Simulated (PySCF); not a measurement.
Computed IR spectrum (relative IR intensity) of a molecule C2H9NOSi2. Geometry optimised at PBE-D3(BJ)/def2-SVP. Other conformers were not sampled. All values below come from PBE-D3(BJ)/def2-SVP (PySCF). Frequencies are harmonic and unscaled.

Lines under 2 % of the strongest are left out, and lines within 2 cm⁻¹ are merged.

ν (cm⁻¹): 251 (w), 283 (m), 320 (w), 383 (s), 414 (m), 506 (w), 635 (w), 652 (m), 670 (w), 707 (m), 766 (m), 822 (m), 857 (m), 892 (s), 910 (vs), 951 (w), 1063 (vs), 1134 (m), 1244 (vw), 1331 (w), 1364 (w), 1492 (m), 2146 (m), 2161 (m), 2164 (vs), 2913 (m), 2978 (w), 2992 (m), 3051 (vw), 3487 (w), 3585 (w) (against the strongest line: vs over 80 %, s over 45 %, m over 15 %, w over 4 %, vw less)

Q: Which structure fits?
(A) N[Si@H]1OCC[SiH2]1
(B) CO[Si@@H]1C[SiH2]N1
(C) C=CO[SiH2]N[SiH3]
(D) O[SiH2][C@@H]1NC[SiH2]1

A: A, N[Si@H]1OCC[SiH2]1
